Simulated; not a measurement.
Run on GaSb (F-43m, 2 atoms in the cell): relaxation of cell and atoms.

Method of the run: PBEsol, default PAW files made with PBE (plane waves).

The change in words: atoms on their sites; basis.ecutwfc: 420 eV → 210 eV; relax: default → cell and atoms. Reference geometry:
```
GaSb
1.0
    0.00000     3.06525     3.06525
    3.06525     0.00000     3.06525
    3.06525     3.06525     0.00000
Ga Sb
1 1
Direct
  0.00471   0.00471   0.00471
  0.25000   0.25000   0.25000
```

Reference input (self-consistent single point, DFT, PBEsol, plane waves, default PAW files made with PBE): basis.ecutwfc = 420 eV; kpoints.mp_grid.grid = 7 7 7; hamiltonian.xc = pbesol; hamiltonian.pseudopotentials = {kind: paw} (the program's default PAW files); scf.occupations.method = fermi_dirac; scf.occupations.width = 0.02 eV. This run's input differs from it in these lines:

Input for the program:
```diff
@@ -7,6 +7,6 @@
   atoms:
-    - { symbol: Ga, position: [0.004709, 0.004709, 0.004709] }
+    - { symbol: Ga, position: [0.000000, 0.000000, 0.000000] }
     - { symbol: Sb, position: [0.250000, 0.250000, 0.250000] }
 basis:
-  ecutwfc: 420.0
+  ecutwfc: 210.0
 kpoints:
@@ -18,2 +18,4 @@
   occupations: { method: fermi_dirac, width: 0.02 }
+relax:
+  cell: {}
 output:
```

Log, with long lists cut:

```
   [... SCF lines of the steps left out ...]
relax step   1: F+E_penalty+E_count = -10139.03153308 eV  Δ(F+E_penalty+E_count) = +0.000e0 eV  max|allowed force component| = 1.480e-16 eV/Å  Δτ_max = 0.0000 Å  P = +1.399 GPa  Ω = 57.601 Å³  (7 SCF iters, dr2 threshold 1.00e-7 eV, accepted)
relax step   2: F+E_penalty+E_count = -10136.29181483 eV  Δ(F+E_penalty+E_count) = +2.740e0 eV  max|allowed force component| = 3.238e-17 eV/Å  Δτ_max = 0.0000 Å  P = -32.709 GPa  Ω = 59.747 Å³  energy of the carried Pulay correction = -2.530e0 eV  [...]
   [... lines left out ...]
relax step 119: F+E_penalty+E_count = -10138.95482458 eV  Δ(F+E_penalty+E_count) = +1.361e-2 eV  max|allowed force component| = 6.476e-17 eV/Å  Δτ_max = 0.0000 Å  P = -0.002 GPa  Ω = 58.666 Å³  energy of the carried Pulay correction = -1.362e-2 eV  [...]
relax step 120: F+E_penalty+E_count = -10138.95482458 eV  Δ(F+E_penalty+E_count) = -1.282e-9 eV  max|allowed force component| = 4.626e-17 eV/Å  Δτ_max = 0.0000 Å  P = +0.211 GPa  Ω = 58.666 Å³  stress off target by 2.11e-1 GPa  SCF on the basis [...]
basis re-selected at this cell: Δ(F+E_penalty+E_count) = -1.282e-9 eV, ΔP = +0.213 GPa vs the last step
   [... lines left out ...]
Free energy (F): -10138.954825 eV
Fermi energy:    7.243047 eV
Error: variable-cell relaxation did not converge after 120 `relax_step` rows, as none of its last 52 fresh-basis SCF(s) at a relaxed cell met both thresholds with a finite energy. The last misses `relax.cell.stress_tol`: largest allowed force component 4.63e-17 eV/Å (`relax.f_tol` 1.00e-2 eV/Å), stress off the target on the free part of the cell 2.11e-1 GPa (`relax.cell.stress_tol` 5.00e-2 GPa), F+E_penalty+E_count -10138.95482458 eV. The closest is row 42, whose structure comes with this error. Larger ratio of force or stress to its threshold at each such SCF whose figures are numbers: 31.961, 33.848, 20.780, 20.881, 13.433, 17.514, 17.108, 22.525, 23.602, 28.849, 16.359, 21.012, [...]
   [... lines left out ...]
to start a new deck from the relaxed geometry:
  cell:  # Å, volume = 58.6367 Å³
    - [-8.020912666302196e-31, 3.0835173337000303, 3.0835173337000303]
    - [3.0835173337000303, 1.2665580923492541e-31, 3.0835173337000303]
    - [3.0835173337000303, 3.0835173337000303, 2.824229264135036e-31]
  atoms:
    - { symbol: Ga, position: [-1.8347725066258199e-31, 2.340300973935685e-31, 4.988264845221216e-32] }
    - { symbol: Sb, position: [0.25, 0.25, 0.25] }
```

The relaxation ended unconverged. 

The starting cell has typed, rounded lattice constants, without a prior relaxation at this level. Its lattice was rescaled by up to half a per cent. The cutoff lies below the one recommended for these files.

Cost on one core of a shared machine: roughly 2 min.
